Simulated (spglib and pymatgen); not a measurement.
Space group C2/m (No. 12); a = 5.8633 Å, b = 8.7637 Å, c = 6.0413 Å, α = 90.00°, β = 114.92°, γ = 90.00°

```csv
atom,site,symmetry,x,y,z
Na,4g,2,0.0000,0.1842,0.0000
Cu,4h,2,0.5000,0.1649,0.5000
Te,2c,2/m,0.5000,0.5000,0.5000
O,4i,m,0.2431,0.0000,0.3406
O,8j,1,0.3110,0.3360,0.2837
```

**Question.** List all atoms of the conventional cell.

**Answer.** 22 atoms, in fractional coordinates:

| atom | x | y | z |
|---|---|---|---|
| Na | 0.0000 | 0.1842 | 0.0000 |
| Na | 0.0000 | 0.8158 | 0.0000 |
| Na | 0.5000 | 0.3158 | 0.0000 |
| Na | 0.5000 | 0.6842 | 0.0000 |
| Cu | 0.0000 | 0.3351 | 0.5000 |
| Cu | 0.0000 | 0.6649 | 0.5000 |
| Cu | 0.5000 | 0.1649 | 0.5000 |
| Cu | 0.5000 | 0.8351 | 0.5000 |
| Te | 0.0000 | 0.0000 | 0.5000 |
| Te | 0.5000 | 0.5000 | 0.5000 |
| O | 0.2431 | 0.0000 | 0.3406 |
| O | 0.2569 | 0.5000 | 0.6594 |
| O | 0.7431 | 0.5000 | 0.3406 |
| O | 0.7569 | 0.0000 | 0.6594 |
| O | 0.1890 | 0.1640 | 0.7163 |
| O | 0.1890 | 0.8360 | 0.7163 |
| O | 0.3110 | 0.3360 | 0.2837 |
| O | 0.3110 | 0.6640 | 0.2837 |
| O | 0.6890 | 0.3360 | 0.7163 |
| O | 0.6890 | 0.6640 | 0.7163 |
| O | 0.8110 | 0.1640 | 0.2837 |
| O | 0.8110 | 0.8360 | 0.2837 |

Coordinates from mp-551283 of the Materials Project (computed, not measured). Analysis: spglib and pymatgen, 0.01 Å.
